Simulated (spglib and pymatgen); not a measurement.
Space group I4mm (No. 107); a = b = 4.436 Å, c = 10.111 Å, α = β = γ = 90.00°

```
atom  site  symmetry       x       y       z
----  ----  --------  ------  ------  ------
Ba      2a       4mm  0.0000  0.0000  0.6014
Si      2a       4mm  0.0000  0.0000  0.9940
Si      4b      2mm.  0.0000  0.5000  0.3563
Pt      2a       4mm  0.0000  0.0000  0.2508
```

The cell is strained by -2 % along [111]; perpendicular directions and fractional coordinates are kept.

Question: Which space group has the crystal after this change?

Answer: Monoclinic, point group m (order 2, from 8), Pearson symbol mS10. (No energy is implied.) Sites in one of the equivalent settings:

Space group Cm (No. 8); a = 6.2382 Å, b = 6.2728 Å, c = 5.8303 Å, α = γ = 90.00°, β = 121.30°

```tsv
atom	site	symmetry	x	y	z
Ba	2a	m	0.3986	0.0000	0.7971
Si	2a	m	0.0060	0.0000	0.0120
Si	4b	1	0.3937	0.2500	0.2874
Pt	2a	m	0.2492	0.5000	0.4985
```

Structure: Materials Project mp-1069809, relaxed with DFT. Analysis: spglib and pymatgen, 0.01 Å.
